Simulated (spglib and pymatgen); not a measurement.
The cell below is in an arbitrary setting: basis, origin, orientation and order of atoms are not standard.

```xyz
14
Lattice="-3.2429 0.0000 6.7703 -6.1693 -3.0192 0.0000 9.0956 0.0000 6.7703" Properties=species:S:1:pos:R:3 pbc="T T T"
K      8.1048    -0.0789     6.4113
K      6.1533    -0.0789    10.0047
K      2.0675    -0.0789     9.8932
K     -0.1479    -0.0789     6.5227
Mo     1.1462    -0.0789     3.2929
Mo     4.0163    -0.0789     6.3527
O      0.8511    -1.5205    12.1038
O      1.0685    -1.5205     4.3121
O     -0.2776    -0.0789     2.2358
O      2.4973    -0.0789     7.2634
O     -2.0753    -1.6566     5.3335
O      2.6652    -0.0789     2.3823
O      5.4401    -0.0789     7.4098
O     -5.1008    -1.6566     4.3121
```

Question: Find the space group, the conventional cell and the occupied Wyckoff positions.

Answer: Monoclinic, point group 2/m, Pearson symbol mS28; the primitive cell holds 14 atoms. Sites, in one of the equivalent choices of origin:

Space group C2/m (No. 12); a = 12.339 Å, b = 6.038 Å, c = 7.507 Å, α = 90.00°, β = 115.59°, γ = 90.00°

```json
[
 {"atom": "K", "site": "4i", "symmetry": "m", "x": "0.0093", "y": "0.5000", "z": "0.2346"},
 {"atom": "K", "site": "4i", "symmetry": "m", "x": "0.1552", "y": "0.0000", "z": "0.7489"},
 {"atom": "Mo", "site": "4i", "symmetry": "m", "x": "0.1757", "y": "0.0000", "z": "0.2260"},
 {"atom": "O", "site": "8j", "symmetry": "1", "x": "0.1424", "y": "0.2387", "z": "0.0754"},
 {"atom": "O", "site": "4i", "symmetry": "m", "x": "0.0879", "y": "0.0000", "z": "0.3605"},
 {"atom": "O", "site": "4i", "symmetry": "m", "x": "0.3321", "y": "0.0000", "z": "0.3821"}
]
```

The structure is the DFT-relaxed one (GGA, GGA+U or r2SCAN) of Materials Project entry mp-18914. (spglib and pymatgen; tolerance 0.01 Å.)
